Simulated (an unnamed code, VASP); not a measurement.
# SnSe2: VASP beside the unnamed code

Aim: how closely do two programs agree when they are given the same cell, functional and k mesh? The cell is taken from a series of runs on this material, whose earlier steps may have relaxed, scaled, displaced or heated it; both programs get it as it stands.

Main program and level: unnamed code; plane waves, with VASP 6.6.1 beside it; PBEsol and PBEsol, spin-orbit coupling.

## 1. The structure

Symmetry: P-3m1, No. 164, trigonal system. Conventional cell: a = 3.794 Å, b = 3.794 Å, c = 5.760 Å, α = 90.00°, β = 90.00°, γ = 120.00°. Sn has 6 Se at 2.70 Å nearest. Se has 3 Sn at 2.70 Å nearest. It derives from Se2Sn1. Farther neighbours and most contacts between anions are not listed.

## 2. VASP: single point, PBEsol

With cell and atoms fixed, the geometry can't cause a difference; cores, projectors, grids and the points listed under the comparison can.

Lines of VASP's logs that name or quote its potential files are left out.

INCAR reads:

```
SYSTEM = SnSe2
PREC = Accurate
ENCUT = 500
EDIFF = 1E-06
NELM = 120
ISMEAR = -1
SIGMA = 0.02
LREAL = .FALSE.
ALGO = Normal
GGA = PS
NBANDS = 19
LORBIT = 11
LWAVE = .FALSE.
LCHARG = .FALSE.
ISIF = 2
LASPH = .TRUE.
GGA_COMPAT = .FALSE.
EFERMI = MIDGAP
KPAR = 2
```

POSCAR reads:

```
SnSe2
1.0
    3.7941106370      0.0000000000      0.0000000000
   -1.8970553185      3.2857961964      0.0000000000
    0.0000000000      0.0000000000      5.7595302157
Sn Se
1 2
Direct
    0.0000000000      0.0000000000      0.5000000000
    0.3333333333      0.6666666667      0.7747363462
    0.6666666667      0.3333333333      0.2252636538
```

KPOINTS reads:

```
Automatic mesh
0
Gamma
12 12 4
0 0 0
```

Potentials, in the order of the species: Sn_d and Se (PBE family, release 64).

Run with:

```sh
> mpirun -np 2 vasp_std
```

Numbers of over 12 decimals in the logs are rounded to 6 here.

The program printed:

```text
[banner, memory and clock lines left out]
running    2 mpi-ranks, on    1 nodes
 distrk:  each k-point on    1 cores,    2 groups
 distr:  one band on    1 cores,    1 groups

 POSCAR found type information on POSCAR SnSe
 POSCAR found :  2 types and       3 ions
|                                                                             |
|               ----> ADVICE to this user running VASP <----                  |
|                                                                             |
|     You enforced a specific xc type in the INCAR file but a different       |
|     [... a line on the potential file left out ...]
|     I HOPE YOU KNOW WHAT YOU ARE DOING!                                     |
|                                                                             |

 LDA part: xc-table for (Slater+PW92), standard interpolation
 POSCAR, INCAR and KPOINTS ok, starting setup
 FFT: planning ... GRIDC
 FFT: planning ... GRID_SOFT
 FFT: planning ... GRID
 WAVECAR not read
 entering main loop
       N       E                     dE             d eps       ncg     rms          rms(c)
DAV:   1     0.201962631579E+03    0.20196E+03   -0.12541E+04  2657   0.158E+03
DAV:   2     0.955353494034E+01   -0.19241E+03   -0.18634E+03  2749   0.384E+02
DAV:   3    -0.124458174926E+02   -0.21999E+02   -0.21315E+02  3281   0.116E+02
DAV:   4    -0.131818451362E+02   -0.73603E+00   -0.73412E+00  3109   0.215E+01
DAV:   5    -0.131953785241E+02   -0.13533E-01   -0.13531E-01  3368   0.326E+00    0.521E+00
DAV:   6    -0.129735279288E+02    0.22185E+00   -0.43929E-01  3826   0.765E+00    0.331E+00
DAV:   7    -0.129484047771E+02    0.25123E-01   -0.13603E-01  3069   0.266E+00    0.921E-01
DAV:   8    -0.129466800967E+02    0.17247E-02   -0.10259E-02  3252   0.100E+00    0.265E-01
DAV:   9    -0.129466873465E+02   -0.72498E-05   -0.11444E-03  2846   0.245E-01    0.770E-02
DAV:  10    -0.129466865057E+02    0.84081E-06   -0.90417E-05  3207   0.605E-02    0.273E-02
DAV:  11    -0.129466958981E+02   -0.93923E-05   -0.18822E-05  2725   0.259E-02    0.582E-03
DAV:  12    -0.129466961598E+02   -0.26174E-06   -0.75438E-07  1950   0.634E-03
   1 F= -.12946696E+02 E0= -.12946687E+02  d E =-.175442E-04
```

OUTCAR, selected parts (step 2):

```text
ion  position               nearest neighbor table
   1  0.000  0.000  0.500-   2 2.70   3 2.70   2 2.70   3 2.70   3 2.70   2 2.70
   2  0.333  0.667  0.775-   1 2.70   1 2.70   1 2.70
   3  0.667  0.333  0.225-   1 2.70   1 2.70   1 2.70

  LATTYP: Found a hexagonal cell.
 ALAT       =     3.7941106370
 C/A-ratio  =     1.5180185205

 Subroutine GETGRP returns: Found 12 space group operations
 (whereof 12 operations were pure point group operations)

The static configuration has the point symmetry D_3d.

 Found     69 irreducible k-points:

   k-points           NKPTS =     69   k-points in BZ     NKDIM =     69   number of bands    NBANDS=     19

   dimension x,y,z NGX =    28 NGY =   28 NGZ =   42
   dimension x,y,z NGXF=    56 NGYF=   56 NGZF=   84

   ENCUT  =  500.0 eV  36.75 Ry    6.06 a.u.   6.92  6.92 10.50*2*pi/ulx,y,z

   NELECT =      26.0000    total number of electrons

 k-points in reciprocal lattice and weights: Automatic mesh
   0.00000000  0.00000000  0.00000000       0.002
   0.08333333  0.00000000  0.00000000       0.010
   0.16666667  0.00000000  0.00000000       0.010
   0.25000000  0.00000000  0.00000000       0.010
   0.33333333  0.00000000  0.00000000       0.010
   0.41666667  0.00000000  0.00000000       0.010
   0.50000000  0.00000000  0.00000000       0.005
   0.08333333  0.08333333  0.00000000       0.010
   0.16666667  0.08333333  0.00000000       0.021
[...]
0.33333333  0.25000000  0.50000000       0.021
   0.33333333  0.33333333  0.50000000       0.003

 average (electrostatic) potential at core
       1-101.6554       2 -52.5812       3 -52.5812

 E-fermi :   5.3999

 k-point     1 :       0.0000    0.0000    0.0000
  band No.  band energies     occupation
    ...
      9       4.3043      2.00000
     10       4.3043      2.00000
     11       4.3758      2.00000
     12       4.3758      2.00000
     13       5.1188      2.00000
     14       5.7967      0.00000
     15       7.9193      0.00000
     16       9.6023      0.00000
     17       9.6023      0.00000
     18      13.1848      0.00000
    ...

 k-point     2 :       0.0833    0.0000    0.0000
  band No.  band energies     occupation
    ...
      9       3.3126      2.00000
     10       3.8528      2.00000
     11       4.0200      2.00000
     12       4.6920      2.00000
     13       5.2444      1.99916
     14       6.5206      0.00000
     15       8.2985      0.00000
     16       9.2977      0.00000
     17       9.6936      0.00000
     18      12.9218      0.00000
    ...

 k-point     3 :       0.1667    0.0000    0.0000
  band No.  band energies     occupation
    ...
      9       2.0570      2.00000
     10       3.1811      2.00000
     11       3.3279      2.00000
     12       4.8580      2.00000
     13       5.1631      1.99999
     14       7.1959      0.00000
     15       8.5770      0.00000
     16       9.5178      0.00000
     17       9.8766      0.00000
     18      11.8424      0.00000
    ...

  Total        1.1056310      1.1056310      1.2132777      0.0000000      0.0000000      0.0000000
  in kB       24.6707940     24.6707940     27.0727963      0.0000000      0.0000000      0.0000000
  external PRESSURE =      25.4714614 kB  Pullay stress =       0.0000000 kB

  energy-cutoff  :      500.00
  volume of cell :       71.80
      direct lattice vectors                 reciprocal lattice vectors
     3.794110637  0.000000000  0.000000000     0.263566378  0.152170120  0.000000000
    -1.897055319  3.285796196  0.000000000     0.000000000  0.304340239  0.000000000
     0.000000000  0.000000000  5.759530216     0.000000000  0.000000000  0.173625272

 POSITION                                       TOTAL-FORCE (eV/Angst)
 -----------------------------------------------------------------------------------
      0.00000      0.00000      2.87977         0.000000      0.000000      0.000000
     -0.00000      2.19053      4.46212        -0.000000      0.000000      0.045660
      1.89706      1.09527      1.29741         0.000000      0.000000     -0.045660
 -----------------------------------------------------------------------------------
    total drift:                               -0.000000     -0.000000      0.000000

  FREE ENERGIE OF THE ION-ELECTRON SYSTEM (eV)
  ---------------------------------------------------
  free  energy   TOTEN  =       -12.9466961598 eV

  energy  without entropy=      -12.9466786156  energy(sigma->0) =      -12.94668739

 total charge
# of ion       s       p       d       tot
------------------------------------------
    1        1.069   1.047  10.105  12.220
    2        1.491   2.294   0.032   3.817
    3        1.491   2.294   0.032   3.817
--------------------------------------------------
tot          4.051   5.635  10.170  19.855

[... 3 further parts left out ...]
```

The run ends at a pressure of 2.55 GPa, with forces up to 0.046 eV/Å.

## 3. The unnamed code: single point, PBEsol

The unnamed code runs on its PAW soft_1 files.

The same cell, functional, mesh and smearing now go to the unnamed code, which takes its cutoff from its data sets.

input.yaml reads:

```yaml
crystal:
  lattice:
    - [3.794110637, 0.0, 0.0]
    - [-1.8970553185, 3.2857961964, 0.0]
    - [0.0, 0.0, 5.7595302157]
  atoms:
    - { symbol: Sn, position: [0.0, 0.0, 0.5] }
    - { symbol: Se, position: [0.3333333333, 0.6666666667, 0.7747363462] }
    - { symbol: Se, position: [0.6666666667, 0.3333333333, 0.2252636538] }
kpoints:
  mp_grid: { grid: [12, 12, 4] }
  band_path:
    path:
      - [[0.0, 0.0, 0.0], [0.5, 0.0, 0.0], [0.33333333, 0.33333333, 0.0], [0.0, 0.0, 0.0], [0.0, 0.0, 0.5], [0.5, 0.0, 0.5], [0.33333333, 0.33333333, 0.5], [0.0, 0.0, 0.5]]
      - [[0.5, 0.0, 0.5], [0.5, 0.0, 0.0]]
      - [[0.33333333, 0.33333333, 0.5], [0.33333333, 0.33333333, 0.0]]
    npoints: 10
hamiltonian:
  xc: pbesol
  pseudopotentials: { kind: paw, paw: { folder: soft_1 }, xc_functional: pbe }
scf:
  occupations: { method: fermi_dirac, width: 0.02 }
  n_extra_bands: 5
output:
  eigenvalues: true
  forces: true
  stress: true
  write_density: true
  write_potential: true
  elf: true
  volumetric_format: npy
```

Run with:

```sh
> dft run input.yaml --threads 2 --pin off --max-ram 92160MiB --backend cuda --events-out ev --progress --plain --runs-dir out --devices 1 --max-vram 13GiB
```

The program printed:

```text
scf.n_extra_bands = 5 over 23 filled bands (N_el = 46.0): the run solves 28 bands
GPUs: using 1 of 1 available (devices: 1).
Engine: dft, x86_64-unknown-linux-gnu
Pseudopotentials: kind: paw
Pseudopotential: Sn, paw, valence charge 14, recommended cutoff 420 eV (normal), soft_1/Sn.paw
Pseudopotential: Se, paw, valence charge 16, recommended cutoff 420 eV (normal), soft_1/Se.paw
Functional definition: PBEsol
  exchange = pbesol_x
  correlation = pbesol_c
device memory: the entry about to start is reckoned to put 2.0 GiB on a device that reports 59.7 GiB free (of which the cap on the GPU budget leaves the run 13.0 GiB)
GPU FFT provider: cuFFT
GPU libraries: cuBLAS 13.8.2, cuFFT 12.4.0, cuSOLVER 12.3.4
Crystal: 3 atoms, lattice volume = 71.802 Å³
Basis set: ecut = 420 eV, 1411 PW (Γ), exchange–correlation on 54×54×80 points (8 copies of the dense FFT grid, shifted against one another)
Bands: 28, of which v1, the nominal top of the filled ones, is band 23 counted from 1 (22 counted from 0)
Symmetry: 12 space group operations
Space group: P-3m1 (ITA 164), of the structure as read, at distance tolerance 4.2e-5 Å
k-points: 69 of 576
Non-local potential: Sn, projectors of the file, l = 0: 2, l = 1: 2, l = 2: 2, l = 3: 1
Non-local potential: Se, projectors of the file, l = 0: 2, l = 1: 2, l = 2: 3, l = 3: 1
PAW form: soft (Blöchl's): semilocal exchange-correlation on the pseudo side does not see the compensation charge
PAW frozen core: Sn, regenerated for the run's functional, and the local potential with it (the file was generated under x = pbe(κ = 0.804, μ = 0.219515), c = pbe(β = 0.066725))
PAW frozen core: Se, regenerated for the run's functional, and the local potential with it (the file was generated under x = pbe(κ = 0.804, μ = 0.219515), c = pbe(β = 0.066725))
PAW one-centre angular grid: Sn, 590 points (default); XC on 64 Gauss nodes
PAW one-centre angular grid: Se, 590 points (default); XC on 64 Gauss nodes
Initial density: superposition of atomic densities (chi_scale 0.1, normalization cell, long waves kept (reshape's long-wave potential 0.07 eV rms))
Initial wavefunctions: pseudopotential atomic-orbital guess
GPU buffer pool allocated for 29160 grid points (all kernels)
GPU transforms: local potential and band sums: pruned to the plane-wave sphere, on 25×25×40
Functional: x = pbesol(κ = 0.804, μ = 0.123457), c = pbesol(β = 0.046)
SCF iter   1: F=—  HF=-16799.716051 eV  |F-HF|=—  |Δ(HF+E_count)|=         —  Δρ=3.32e-2  dr2=1.68e0  ethr=3.10e-3  ⟨swp⟩=7.7  Hψ=9305  notcnv=0
preconditioner: auto → LDOS  [insulator: Δε(μ)=0.052 eV  Ē_g=9.947 eV  σ=0.020 eV  W_gap=0.56  n_scr=22 (ndim 8)  ℏωp=17.5 eV  f_vac=0.012  D(μ)=0.48/eV (n_scr^D=2)  ε∞_Penn≈4.1  β→1.0]
SCF iter   2: F=—  HF=-16799.985311 eV  |F-HF|=—  |Δ(HF+E_count)|=   2.69e-1  Δρ=2.94e-2  dr2=2.74e0  ethr=3.10e-3  ⟨swp⟩=4.0  Hψ=4222  notcnv=0
preconditioner: auto → Resta (q_TF=auto, 2.533 Å⁻¹)  ε∞=3.0  [insulator: Δε(μ)=0.249 eV  Ē_g=15.721 eV  σ=0.020 eV  W_gap=1.00  n_scr=22 (ndim 8)  ℏωp=22.3 eV  f_vac=0.027  D(μ)=0.00/eV (n_scr^D=0)  ε∞_Penn≈3.0  β→0.5]
SCF iter   3: F=—  HF=-16799.281425 eV  |F-HF|=—  |Δ(HF+E_count)|=   7.04e-1  Δρ=7.56e-3  dr2=4.22e-2  ethr=3.10e-3  ⟨swp⟩=3.0  Hψ=3317  notcnv=0
SCF iter   4: F=—  HF=-16799.273787 eV  |F-HF|=—  |Δ(HF+E_count)|=   7.64e-3  Δρ=1.14e-3  dr2=8.97e-4  ethr=9.17e-5  ⟨swp⟩=4.0  Hψ=3964  notcnv=0
SCF iter   5: F=—  HF=-16799.273355 eV  |F-HF|=—  |Δ(HF+E_count)|=   4.31e-4  Δρ=4.86e-4  dr2=1.18e-4  ethr=1.95e-6  ⟨swp⟩=2.0  Hψ=3805  notcnv=0
SCF iter   6: F=—  HF=-16799.273407 eV  |F-HF|=—  |Δ(HF+E_count)|=   5.12e-5  Δρ=1.39e-4  dr2=2.31e-5  ethr=2.56e-7  ⟨swp⟩=2.0  Hψ=2829  notcnv=0
SCF iter   7: F=—  HF=-16799.273467 eV  |F-HF|=—  |Δ(HF+E_count)|=   6.08e-5  Δρ=3.52e-5  dr2=8.22e-7  ethr=5.02e-8  ⟨swp⟩=2.0  Hψ=3519  notcnv=0
SCF iter   8: F=-16799.273468 eV  HF=-16799.273468 eV  |F-HF|=1.15e-7  |Δ(HF+E_count)|=   5.60e-7  Δρ=1.33e-5  dr2=8.79e-8  ethr=2.17e-10  ⟨swp⟩=10.4  Hψ=17257  notcnv=0
SCF 1 converged in 8 iterations: F = -16799.273468 eV  dr2 = 8.79e-8
  greatest PAW one-centre occupation: 1.000 electrons in one spin orbital (limit 2), on the Se atom at site 2 (counted from 0), in its partial waves of l = 2
device memory: the entry about to start is reckoned to put 1.7 GiB on a device that reports 69.9 GiB free (of which the cap on the GPU budget leaves the run 13.0 GiB)
NSCF: frozen V_eff on 93 k-points, pencils in batches of 32, up to order 124
SCF converged after 8 iterations
Free energy (F): -16799.273468 eV
Harris-Foulkes:  -16799.273468 eV  (|F-HF|=1.15e-7)
Internal energy: -16799.273453 eV  (E = F + TS)
E sigma→0 (E₀):  -16799.273460 eV
Entropy (-TS):   -0.000015 eV (-0.005 meV/atom)
Fermi energy:    9.375883 eV
--- Per-component energies (eV) ---
  E_band       = -827.576489
  E_kinetic    = 391.665232
  E_local      = -6202.931569  (includes V_loc(G=0)·N_el)
  E_nonlocal   = -558.224937
  E_hartree    = 3254.302512
  E_xc         = -294.073606
  E_vxc        = -261.524658  (∫ρ·V_xc dr)
  E_paw        = -8470.569279  (= ΣΔE_a)
  E_vpaw       = -705.158715  (= ΣTr[D̂ρ^β])
  E_aug_tail   = -0.000483  (compensation charges beyond the density's cutoff)
  E_ewald      = -4921.743065
  E_core_change = 2.301743  (= ΣΔE_core)
  E_smearing   = -0.000015  (= −TS)
  E_closure    = 0.000000  (closes the sum)
  Σ components = -16799.273468   (vs F -16799.273468, Δ=0.00e0)
--- Forces (eV/Å), atoms counted from 1 ---
  atom   1  Sn     0.00000000    -0.00000000     0.00000000
  atom   2  Se     0.00000000     0.00000000     0.02473575
  atom   3  Se     0.00000000    -0.00000000    -0.02473575
  max |Σ_I F_I| component: 3.47e-18 eV/Å
--- Stress (GPa, compression-positive) ---
        2.329390       0.000000      -0.000000
       -0.000000       2.329390       0.000000
        0.000000       0.000000       2.551341
  P = ⅓ Tr σ = 2.4034 GPa (24.034 kbar)
--- Band table (eV; the first three rows and the last of 69) ---
  k-point 0: bands = [... 19 lower, 8.2843, 8.3532, 8.3532, 9.0883, 9.7755, 11.9062, 13.5869, 13.5869, ... 1 higher]
  k-point 1: bands = [... 19 lower, 8.1026, 8.1026, 8.6074, 8.6074, 10.9284, 11.9368, 13.2931, 13.2931, ... 1 higher]
  k-point 2: bands = [... 19 lower, 8.0299, 8.0299, 8.7577, 8.7577, 11.7158, 11.7459, 13.0260, 13.0260, ... 1 higher]
  k-point 68: bands = [... 19 lower, 4.3063, 4.8005, 8.7792, 8.7792, 11.4942, 13.0985, 13.0985, 14.5957, ... 1 higher]
```

Run time: 6.7 s. Hardware: 1 × NVIDIA H100 80GB HBM3 (shared by up to 6 runs) with 2 threads of AMD EPYC 7R13 (Zen 3), shared host; peak memory 0.97 GiB.

## 4. Comparison

Known differences besides the potentials themselves: the data sets hold 46 valence electrons in the unnamed code (on its PAW soft_1 files) and 26 in VASP; the cutoff is 420 eV in the unnamed code and 500 eV in VASP; the unnamed code makes its cores anew for this functional, VASP keeps those of its PBE data sets. Total energies have different zeros and are not compared.

Both answers:

```
              quantity  unnamed  VASP  difference
        pressure (GPa)    2.40   2.55       -0.14
gap on the k mesh (eV)   0.246  0.240      +0.006
```

Forces (eV/Å; atoms numbered as in POSCAR):

| atom | unnamed code x, y, z | VASP x, y, z |
| --- | --- | --- |
| Sn1 | 0.000, 0.000, 0.000 | 0.000, 0.000, 0.000 |
| Se2 | 0.000, 0.000, 0.025 | 0.000, 0.000, 0.046 |
| Se3 | 0.000, 0.000, -0.025 | 0.000, 0.000, -0.046 |

The forces differ by 9.9 meV/Å r.m.s., which is 45.8 % of the r.m.s. force of 0.022 eV/Å (both taken over all components). A gap on the mesh is an upper bound, since the band edges may lie between its points.

(Part 1 of 2 ends here.)

[Lines on the potential files, build, host, timing and source positions are cut from VASP's logs without a mark.]

[Logs are printed without paths, hosts, clocks, repeated set-up lines and the standing remarks that a program may print on its own settings, such as how far it seeks lower states.]

[Hosts, paths, dates, database ids (printed as entryN), source tags and the programs' standing remarks are cut or masked in the printed files.]

[VASP runs that did not converge can be left out without a line of their own.]
